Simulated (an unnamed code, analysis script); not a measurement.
Records of electronic-structure calculations.

```xyz
6
Lattice="3.627 0.000 0.000 0.000 3.627 0.000 0.000 0.000 5.973" Properties=species:S:1:pos:R:3 pbc="T T T" subject="Fe2As: which texture of moments is lowest" method="PBE, PAW set soft_1; spinors, patterns of moment directions started one by one (and 2 further levels or steps)" program="unnamed code and analysis script 1" settings_of_one_run="cutoff 420 eV, 11×11×7 k-mesh, Fermi-Dirac occupations, smearing width 0.05 eV, patterns started 6" notes="The database entry behind the starting cell is an old determination (1935). Without spin–orbit coupling only the angles between moments count. Only the listed patterns were tried. In doubt: the program’s search for lower states was switched off, so a lower magnetic state than those reached may exist." lowest_state_found="ferromagnetic" mean_cosine_between_nearest_magnetic_neighbours_there="1.0" net_moment_of_the_lowest_state="6.61 μB a cell" mean_moment_in_the_lowest_state="1.69 μB"
Fe    0.000    0.000    0.000
Fe    1.813    1.813    0.000
Fe    0.000    1.813    1.971
Fe    1.813    0.000    4.002
As    0.000    1.813    4.390
As    1.813    0.000    1.583
```

Measured cost of this study's runs, whether or not they are used above (unnamed code, Fe2As, 6 atoms, cutoff 420 eV), on shared hosts:

| run | level | k-mesh | hardware | runs | wall time |
| --- | --- | --- | --- | --- | --- |
| SCF | PBE, spin-polarised | 6×6×4 | 2 threads of Arm Neoverse V2 | 1 | 16 s |
| SCF, from a saved state | PBE, spin-polarised | 11×11×7 | 4 threads of Arm Neoverse V2 | 1 | 11 s |
| SCF | PBE, noncollinear | 11×11×7 | 2 threads of Arm Neoverse V2 | 6 | 3.1 to 20 min each |

Each time is that of one step. Some steps read the files of earlier runs, which need not all be listed here.

[Logs and program files are shortened in this print: banners, set-up blocks, solver, clock and traceback lines can be left out without a mark of their own.]

[Logs are printed without paths, hosts, clocks, repeated set-up lines and the standing remarks that a program may print on its own settings, such as how far it seeks lower states.]

[Hosts, paths, dates, database ids (printed as entryN), source tags and the programs' standing remarks are cut or masked in the printed files.]
